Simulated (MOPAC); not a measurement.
MOPAC input (AM1):

```
AM1 PRECISE GNORM=0.05 LET XYZ CHARGE=1 GEO-OK AUX(PRECISION=9) THREADS=1
HBN

B    -0.00000000 1   -0.00000000 1   -0.81583074 1
N     0.00000000 1    0.00000000 1    0.38359459 1
H     0.00000000 1    0.00000000 1    1.39399155 1
```

### Question
What heat of formation does the run end on?

### Answer
344.81 kcal/mol.
